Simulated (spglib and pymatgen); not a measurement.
# Pr3MgNi14: a form to analyse

```
CELL_PARAMETERS angstrom
      2.49277     1.43920    12.06267
     -2.49277     1.43920    12.06267
      0.00000    -2.87840    12.06267
ATOMIC_POSITIONS crystal
  Pr 0.94830 0.94830 0.94830
  Pr 0.05623 0.05623 0.05623
  Pr 0.84960 0.84960 0.84960
  Mg 0.14683 0.14683 0.14683
  Ni 0.89110 0.38840 0.38840
  Ni 0.38840 0.38840 0.89110
  Ni 0.38840 0.89110 0.38840
  Ni 0.11090 0.61080 0.61080
  Ni 0.61080 0.61080 0.11090
  Ni 0.61080 0.11090 0.61080
  Ni 0.61107 0.61107 0.61107
  Ni 0.38797 0.38797 0.38797
  Ni 0.72200 0.72200 0.72200
  Ni 0.27793 0.27793 0.27793
  Ni 0.49917 0.49917 0.49917
  Ni 0.50045 0.99950 0.50045
  Ni 0.99950 0.50045 0.50045
  Ni 0.50045 0.50045 0.99950
```

### Question
Give the reciprocal lattice vectors (with 2π) and the volume of the Brillouin zone.

### Answer
rows in 1/Å:
```
 1.2603   0.7276   0.1736
-1.2603   0.7276   0.1736
 0.0000  -1.4553   0.1736
```

Zone volume 0.9553 Å⁻³.

### Question
Reduce the Γ-centred 8×8×8 Monkhorst–Pack mesh by symmetry and time reversal: how many points are left?

### Answer
65 of 512.

The structure is the DFT-relaxed one (GGA, GGA+U or r2SCAN) of Materials Project entry mp-1219896. By spglib and pymatgen, symprec 0.01 Å.
